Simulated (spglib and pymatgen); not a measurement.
Space group P2₁/c (No. 14); a = 5.454 Å, b = 5.645 Å, c = 9.468 Å, α = γ = 90.00°, β = 124.64°

| atom | site | symmetry | x | y | z |
|---|---|---|---|---|---|
| Ca | 4e | 1 | 0.7321 | 0.4446 | 0.2466 |
| Ni | 2b | -1 | 0.5000 | 0.5000 | 0.5000 |
| W | 2c | -1 | 0.0000 | 0.0000 | 0.5000 |
| O | 4e | 1 | 0.2438 | 0.2155 | 0.0534 |
| O | 4e | 1 | 0.3345 | 0.6940 | 0.0452 |
| O | 4e | 1 | 0.1458 | 0.5319 | 0.2413 |

Q: Generate every atomic position in the conventional cell.

A: 20 atoms, in fractional coordinates:

```tsv
atom	x	y	z
Ca	0.2679	0.5554	0.7534
Ca	0.2679	0.9446	0.2534
Ca	0.7321	0.0554	0.7466
Ca	0.7321	0.4446	0.2466
Ni	0.5000	0.0000	0.0000
Ni	0.5000	0.5000	0.5000
W	0.0000	0.0000	0.5000
W	0.0000	0.5000	0.0000
O	0.2438	0.2155	0.0534
O	0.2438	0.2845	0.5534
O	0.7562	0.7155	0.4466
O	0.7562	0.7845	0.9466
O	0.3345	0.6940	0.0452
O	0.3345	0.8060	0.5452
O	0.6655	0.1940	0.4548
O	0.6655	0.3060	0.9548
O	0.1458	0.5319	0.2413
O	0.1458	0.9681	0.7413
O	0.8542	0.0319	0.2587
O	0.8542	0.4681	0.7587
```

The structure is the DFT-relaxed one (GGA, GGA+U or r2SCAN) of Materials Project entry mp-19114. (spglib and pymatgen; tolerance 0.01 Å.)
